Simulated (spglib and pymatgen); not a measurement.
## Yb5(Co2Ge5)2: one structure

Space group P4/mbm (No. 127); a = b = 12.7550 Å, c = 4.2243 Å, α = β = γ = 90.00°

```json
[
 {"atom": "Yb", "site": "2a", "symmetry": "4/m..", "x": "0.0000", "y": "0.0000", "z": "0.0000"},
 {"atom": "Yb", "site": "4h", "symmetry": "m.2m", "x": "0.1769", "y": "0.3231", "z": "0.5000"},
 {"atom": "Yb", "site": "4h", "symmetry": "m.2m", "x": "0.3901", "y": "0.1099", "z": "0.5000"},
 {"atom": "Co", "site": "8i", "symmetry": "m..", "x": "0.0232", "y": "0.2455", "z": "0.0000"},
 {"atom": "Ge", "site": "4g", "symmetry": "m.2m", "x": "0.0693", "y": "0.4307", "z": "0.0000"},
 {"atom": "Ge", "site": "8i", "symmetry": "m..", "x": "0.1921", "y": "0.1528", "z": "0.0000"},
 {"atom": "Ge", "site": "8j", "symmetry": "m..", "x": "0.0054", "y": "0.1628", "z": "0.5000"}
]
```

Primitive lattice vectors (Å):
```
12.7550   0.0000   0.0000
 0.0000  12.7550   0.0000
 0.0000   0.0000   4.2243
```

Compute the reciprocal basis b1, b2, b3 (a_i·b_j = 2π δ_ij).

rows in 1/Å:
```
0.4926  0.0000  0.0000
0.0000  0.4926  0.0000
0.0000  0.0000  1.4874
```

Zone volume 0.3609 Å⁻³.

How many irreducible k-points remain of a Γ-centred 4×4×10 mesh, with time reversal?

36 of 160.

Structure: Materials Project mp-1202795, relaxed with DFT. Analysis: spglib and pymatgen, 0.01 Å.
